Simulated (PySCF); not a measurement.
Gas-phase reaction: 2 SnHF₃ + Sn₂O₂ + 4 F₂ ⇌ 2 HOF + 4 SnF₃

Energies from PySCF, thermal terms from the rigid-rotor harmonic-oscillator model, ideal gas at 1 bar. † marks an energy on the PBE0/def2-TZVP geometry and frequencies; other levels use their own. MP2 freezes the core. Open shells (unrestricted): SnF₃ (multiplicity 2); the rest are closed-shell singlets. Sn: scalar-relativistic def2 core potential, no spin-orbit coupling. SnHF₃, Sn₂O₂, SnF₃: computed as isolated molecules; such fragments, hydroxides, amides, oligomers or adducts are transient or little studied in the gas. MP2 isn't extrapolated to the basis-set limit.

```tsv
level	ΔH°(298 K), kJ
HF/def2-TZVP†	(withheld)
M06-2X/def2-TZVP†	-1268
MP2/def2-TZVPP†	-1134
PBE/def2-SVP	(withheld)
PBE0/def2-QZVP†	(withheld)
PBE0/def2-SVP†	-1116
PBE0/def2-TZVP	-1176
LDA/def2-TZVP†	(withheld)
ωB97X-V/def2-TZVP†	-1152
```

Question: Complete the blanks.

Answer: 
- HF/def2-TZVP†, ΔH°(298 K), kJ: -1389
- PBE/def2-SVP, ΔH°(298 K), kJ: -1079
- PBE0/def2-QZVP†, ΔH°(298 K), kJ: -1202
- LDA/def2-TZVP†, ΔH°(298 K), kJ: -1136
